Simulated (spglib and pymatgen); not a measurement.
# LuCl₃ structure problem

LuCl₃: hexagonal, a = 9.4639 Å, b = 9.4639 Å, c = 3.4726 Å, α = 90.00°, β = 90.00°, γ = 120.00°.

Task: Compute d for (3 -1 -2) and (2 0 -1) and their interplanar angle.

Result: d(3 -1 -2) = 1.515 Å, d(2 0 -1) = 2.649 Å, angle between normals 15.4°; both lie in the zone [1 -1 2].

Task: Compute d for (-1 2 -1) and (3 -1 1) and their interplanar angle.

Result: d(-1 2 -1) = 2.800 Å, d(3 -1 1) = 2.312 Å, angle between normals 132.9°; both lie in the zone [1 -2 -5].

Task: Give the spacings of the planes (011) and (-1 3 1) and the angle between them.

Result: d(011) = 3.197 Å, d(-1 3 1) = 2.312 Å, angle between normals 27.4°; both lie in the zone [-2 -1 1].

Structure: Materials Project mp-865324, relaxed with DFT. By spglib and pymatgen, symprec 0.01 Å.
